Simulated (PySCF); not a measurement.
Gas-phase reaction: 2 SnH₂ + 4 Cl = SnCl₄ + SnH₄

Computed with PySCF (xtb for GFN2) and rigid-rotor harmonic-oscillator thermochemistry at 1 bar. † marks an energy on the PBE0/def2-TZVP geometry and frequencies; other levels use their own. Open shells (unrestricted): Cl (multiplicity 2, electronic degeneracy 6); the rest are closed-shell singlets. GFN2 has no spin-polarisation term. Spin-orbit splitting is ignored; it lowers the true energy and changes the entropy of Cl. B3LYP is the form with VWN-RPA correlation. Sn: scalar-relativistic def2 core potential, no spin-orbit coupling. SnH₂: computed as isolated molecules; such fragments, hydroxides, amides, oligomers or adducts are transient or little studied in the gas. The harmonic model lacks anharmonicity and excited electronic states, which grow with temperature; levels with a mode under 35 cm⁻¹ are left out. Soft modes under 120 cm⁻¹ make the harmonic entropy rough for SnCl₄.

ΔH° and ΔS° at 298 K: B3LYP/def2-TZVP† -1209 kJ, -536 J/K; GFN2-xTB -1026 kJ, -522 J/K; HF/def2-TZVP† -983 kJ, -536 J/K; LDA/def2-TZVP† -1522 kJ, -536 J/K; ωB97X-V/def2-TZVP† -1326 kJ, -536 J/K.

**Question.** With the heat capacities included, give log10 K (1 bar) at 600, 800, 1600, 2000, 2500 K from B3LYP/def2-TZVP†, GFN2-xTB, HF/def2-TZVP†, LDA/def2-TZVP†, ωB97X-V/def2-TZVP†.

**Answer.** 
| T (K) | B3LYP/def2-TZVP† | GFN2-xTB | HF/def2-TZVP† | LDA/def2-TZVP† | ωB97X-V/def2-TZVP† |
|---|---|---|---|---|---|
| 600 | 77.2 | 62.0 | 57.6 | 104.5 | 87.4 |
| 800 | 51.0 | 39.7 | 36.2 | 71.4 | 58.6 |
| 1600 | 11.7 | 6.4 | 4.3 | 21.9 | 15.5 |
| 2000 | 3.9 | -0.3 | -2.0 | 12.1 | 7.0 |
| 2500 | -2.3 | -5.5 | -7.0 | 4.3 | 0.1 |
